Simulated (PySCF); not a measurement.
Vertical excitations of a molecule C3H11ClSi2 from TDA-M06-2X/def2-SVPD (PySCF), as energy in eV (oscillator strength): 6.59 (0.035), 7.02 (0.051), 7.22 (0.021), 7.29 (0.003), 7.77 (0.536), 7.86 (0.058). Lowest triplet (TDA): 5.96 eV. Geometry optimised at r2SCAN-D4/def2-SVP. Other conformers were not sampled.

Identify the compound among the candidates.
A) CC[Si@@](C)([SiH3])Cl
B) C[C@@H](CCl)[SiH2][SiH3]
C) C[SiH2]CC[SiH2]Cl
D) C[SiH](C)[Si@@H](C)Cl

A, CC[Si@@](C)([SiH3])Cl
